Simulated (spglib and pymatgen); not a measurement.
Data:

```yaml
crystal:
  lattice:
    - [4.78229, 0.00000, 0.00000]
    - [0.00000, 4.78229, 0.00000]
    - [0.00000, 0.00000, 4.78229]
  atoms:
    - { symbol: Pr, position: [0.00000, 0.00000, 0.00000] }
    - { symbol: Sn, position: [0.50000, 0.00000, 0.50000] }
    - { symbol: Sn, position: [0.00000, 0.50000, 0.50000] }
    - { symbol: Sn, position: [0.50000, 0.50000, 0.00000] }
```

What is the symmetry of this crystal? Give space group, standard cell and sites.

Cubic, point group m-3m, Pearson symbol cP4, Cu3Au type structure; the primitive cell holds 4 atoms. Sites, in one of the equivalent choices of origin:

Space group Pm-3m (No. 221); a = b = c = 4.7823 Å, α = β = γ = 90.00°

| atom | site | symmetry | x | y | z |
|---|---|---|---|---|---|
| Pr | 1a | m-3m | 0.0000 | 0.0000 | 0.0000 |
| Sn | 3c | 4/mm.m | 0.0000 | 0.5000 | 0.5000 |

Structure: Materials Project mp-376, relaxed with DFT. Analysis: spglib and pymatgen, 0.01 Å.
